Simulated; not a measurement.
# Quick settings and what they miss: LuB₂Os₃ (P1, 6 atoms in the cell)

Self-consistent single point.

```
LuB2Os3
1.0
    5.51971     0.00000     0.00000
   -2.75985     4.78021     0.00000
    0.00000     0.00000     3.03139
Lu B Os
1 2 3
Direct
  0.99710   0.99226   0.03051
  0.66034   0.34223   0.99600
  0.33486   0.66236   0.01084
  0.99221   0.50455   0.49354
  0.50534   0.00333   0.47609
  0.51015   0.49528   0.49302
```

Method: r2SCAN, default PAW files made with PBE (plane waves).

Base settings: basis.ecutwfc = 500 eV; kpoints.mp_grid.grid = 4 4 6; hamiltonian.xc = r2scan; hamiltonian.pseudopotentials = {kind: paw} (the program's default PAW files); scf.occupations.method = cold; scf.occupations.width = 0.05 eV.

Tight run (finer mesh or higher cutoff; not a proven limit): basis.ecutwfc: 500 eV → 700 eV; kpoints.mp_grid.grid: 4 4 6 → 6 6 9; scf.convergence.dr2_threshold: default (1e-07 eV) → 1e-09 eV. It gave Fermi level (on the code's own zero) 19.99 eV; pressure -2.59 GPa; largest force (vector length) 2.803 eV/Å.

Quick runs, as changes from the base:
- A: the base itself
- B: basis.ecutwfc: 500 eV → 250 eV; kpoints.mp_grid.grid: 4 4 6 → 4 4 4
- C: basis.ecutwfc: 500 eV → 350 eV; kpoints.mp_grid.grid: 4 4 6 → 4 4 4; kpoints.mp_grid.shift: default → 0.5 0.5 0.5
- D: basis.ecutwfc: 500 eV → 250 eV; kpoints.mp_grid.grid: 4 4 6 → 6 6 6; hamiltonian.xc: r2scan → lda; scf.convergence.dr2_threshold: default (1e-07 eV) → 0.0001 eV [LDA (PW92)]
- E: basis.ecutwfc: 500 eV → 250 eV; kpoints.mp_grid.grid: 4 4 6 → 2 2 2

Dashes: energy of D, another energy zero; count of D, another kind of functional, whose work the count does not hold.

† marks runs with another functional, U, potentials or spin treatment: their distance from the tight run is not a convergence error alone.

The count of work is k-points × plane waves × bands × iterations; it is no time. 

Pressures in the table are the program's without its Pulay estimate, at a fixed set of plane waves; the tight run's value above holds the estimate.

The starting cell comes from a database of computed structures (which also holds hypothetical and non-ambient phases and stackings), without a prior relaxation at this level. Its atoms were displaced at random from the sites of space group no. 191. Spin polarisation is off. In the base run, forces exceed 1 eV/Å. Without a gap this mesh is coarse (it stands for a supercell whose shortest vector is 18 Å).

```csv
run,energy less tight (meV/atom),pressure less tight (GPa),largest miss in a force vector (eV/Å),count of work / tight
A,6.2,0.03,0.131,0.15
B,846.1,-67.27,0.223,0.032
C,18.5,-1.01,0.227,0.055
D†,–,-72.60,0.220,–
E,1123.5,-63.86,0.885,0.0087
```

Among the runs at the tight run's level, the energy misses run from 6.2 to 1123.5 meV/atom.

Left out of this page: 1 run of the series outside the window shown, repeating another row's setting, or not comparable.

Keys are those of the program.
